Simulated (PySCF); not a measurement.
A structure optimised at B3LYP-D3(BJ)/def2-SVP, used in a PySCF frequency run:

```xyz
4

Br     1.8365     1.0603    -0.0866
Si     0.0000     0.0000     0.6495
Br    -1.8365     1.0603    -0.0866
Br     0.0000    -2.1206    -0.0866
```
Charge 0, spin multiplicity 2.

Question: Write its SMILES, formula and point group.

Answer: Br[Si](Br)Br, Br3Si, C3v

Question: What are its rotational constants (standard atomic weights)?

Answer: 0.91452, 0.91452, 0.46882 GHz
